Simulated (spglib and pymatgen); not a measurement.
# BaIBr in Pnma

```cif
data_Ba4Br4I4
_chemical_formula_sum 'Ba4 I4 Br4'
_space_group_name_H-M_alt 'Pnma'
_space_group_IT_number 62
_space_group_name_Hall '-P 2ac 2n'
_cell_length_a 8.81446
_cell_length_b 5.12429
_cell_length_c 10.19168
_cell_angle_alpha 90.000
_cell_angle_beta 90.000
_cell_angle_gamma 90.000
loop_
_atom_site_label
_atom_site_type_symbol
_atom_site_symmetry_multiplicity
_atom_site_Wyckoff_symbol
_atom_site_fract_x
_atom_site_fract_y
_atom_site_fract_z
_atom_site_occupancy
Ba1 Ba 4 c 0.22882 0.25000 0.12486 1
I1 I 4 c 0.02839 0.75000 0.33178 1
Br1 Br 4 c 0.35647 0.25000 0.43331 1
```

Q: Describe the stacking of atomic layers parallel to (110) and the surface mesh of an ideal cut.

A: Surface mesh 10.192 Å × 10.196 Å, angle 90.0°, area 103.91 Å². The stacking repeats (up to a lateral shift) every 4.430 Å. Layers (atoms within 0.1 Å grouped), per mesh:

| layer | height (Å) | atoms | gap to next (Å) |
|---|---|---|---|
| 1 | 0.00 | I | 0.25 |
| 2 | 0.25 | I | 0.51 |
| 3 | 0.76 | Br | 0.38 |
| 4 | 1.14 | Ba | 0.19 |
| 5 | 1.33 | Ba | 0.38 |
| 6 | 1.70 | Br | 0.51 |
| 7 | 2.22 | I | 0.25 |
| 8 | 2.47 | I | 0.51 |
| 9 | 2.98 | Br | 0.38 |
| 10 | 3.35 | Ba | 0.19 |
| 11 | 3.54 | Ba | 0.38 |
| 12 | 3.92 | Br | 0.51 |

Coordinates from mp-1214491 of the Materials Project (computed, not measured). By spglib and pymatgen, symprec 0.01 Å.
